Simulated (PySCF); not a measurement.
These are TPSSh-D3(BJ)/def2-TZVP // TPSS-D3(BJ)/def2-SVP run with PySCF 2.14.0 values and carry that method's errors. Gas-phase values, no solvent. One relaxed conformer stands for a flexible species; it need not be the lowest. 

Reference species: [Cd(N(CH3)2)(Br)] (neutral, multiplicity 1).

| Item | Result |
|---|---|
| HOMO | -5.40 eV |
| charge on the central atom (Mulliken) | 0.66 e |
| HOMO–LUMO gap | 3.51 eV |
| mean distance from the central atom to its bonded neighbours | 2.230 Å |

Changed species: [Cd(Br)2] (2 of 2 N(CH3)2 replaced by Br; the reference has 1 of 2 N(CH3)2 replaced by Br).

Question: What does the change do to the HOMO, charge on the central atom (Mulliken), HOMO–LUMO gap and mean distance from the central atom to its bonded neighbours?

Answer: the HOMO drops by 2.32 eV, to -7.72 eV; the charge on the central atom (Mulliken) increases by 0.07 e, to 0.73 e; the HOMO–LUMO gap rises by 1.45 eV, to 4.96 eV; the mean distance from the central atom to its bonded neighbours rises by 0.189 Å, to 2.419 Å.
